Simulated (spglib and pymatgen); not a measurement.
## GdMnO3: one structure

The cell below is in an arbitrary setting: basis, origin, orientation and order of atoms are not standard.

```yaml
crystal:
  lattice:
    - [5.63532, 0.00000, 5.33267]
    - [0.00000, 7.62006, 5.33267]
    - [-5.63532, -7.62006, -5.33267]
  atoms:
    - { symbol: Gd, position: [0.08576, 0.98467, 0.49986] }
    - { symbol: Gd, position: [0.08576, 0.85293, 0.86812] }
    - { symbol: Gd, position: [0.55350, 0.82067, 0.83586] }
    - { symbol: Gd, position: [0.55350, 0.95241, 0.46760] }
    - { symbol: Mn, position: [0.31963, 0.40267, 0.66786] }
    - { symbol: Mn, position: [0.31963, 0.40267, 0.16786] }
    - { symbol: Mn, position: [0.81963, 0.40267, 0.16786] }
    - { symbol: Mn, position: [0.81963, 0.40267, 0.66786] }
    - { symbol: O, position: [0.16679, 0.50471, 0.82062] }
    - { symbol: O, position: [0.56535, 0.50471, 0.21918] }
    - { symbol: O, position: [0.97079, 0.27440, 0.78959] }
    - { symbol: O, position: [0.97079, 0.33326, 0.34845] }
    - { symbol: O, position: [0.66847, 0.47208, 0.98727] }
    - { symbol: O, position: [0.07391, 0.30063, 0.11654] }
    - { symbol: O, position: [0.47247, 0.91183, 0.62630] }
    - { symbol: O, position: [0.47247, 0.30063, 0.51510] }
    - { symbol: O, position: [0.56535, 0.89351, 0.10798] }
    - { symbol: O, position: [0.66847, 0.53094, 0.54613] }
    - { symbol: O, position: [0.16679, 0.89351, 0.70942] }
    - { symbol: O, position: [0.07391, 0.91183, 0.22774] }
```

Task: Find the space group, the conventional cell and the occupied Wyckoff positions.

Result: Orthorhombic, point group mmm, Pearson symbol oP20; the primitive cell holds 20 atoms. Sites, in one of the equivalent choices of origin:

Space group Pnma (No. 62); a = 5.6353 Å, b = 7.6201 Å, c = 5.3327 Å, α = β = γ = 90.00°

```json
[
 {"atom": "Gd", "site": "4c", "symmetry": ".m.", "x": "0.0659", "y": "0.2500", "z": "0.9839"},
 {"atom": "Mn", "site": "4b", "symmetry": "-1", "x": "0.0000", "y": "0.0000", "z": "0.5000"},
 {"atom": "O", "site": "4c", "symmetry": ".m.", "x": "0.4706", "y": "0.2500", "z": "0.0988"},
 {"atom": "O", "site": "8d", "symmetry": "1", "x": "0.1944", "y": "0.5507", "z": "0.2036"}
]
```

The structure is the DFT-relaxed one (GGA, GGA+U or r2SCAN) of Materials Project entry mp-510575. By spglib and pymatgen, symprec 0.01 Å.
